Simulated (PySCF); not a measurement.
These are PBE-D3(BJ)/def2-TZVP // CAM-B3LYP-D3(BJ)/def2-TZVP (PySCF) values and carry that method's errors. All species are isolated molecules in the gas phase. Excitations are Tamm–Dancoff values on a coarser integration grid. The basis has no diffuse functions, so Rydberg states are missing or too high.

Reference species (SMILES): `[SiH2]=[SiH2]` (neutral, multiplicity 1).

```
Quantity               Result
-------------------  --------
HOMO                 -5.25 eV
T1 excitation (TDA)   1.90 eV
LUMO                 -2.55 eV
HOMO–LUMO gap         2.70 eV
```

Changed species: `[NH2][AlH2]`.

Predict the effect on the HOMO, T1 excitation (TDA), LUMO and HOMO–LUMO gap.

the HOMO falls by 0.98 eV, to -6.23 eV; the T1 excitation (TDA) rises by 2.53 eV, to 4.43 eV; the LUMO rises by 1.18 eV, to -1.37 eV; the HOMO–LUMO gap rises by 2.16 eV, to 4.86 eV.
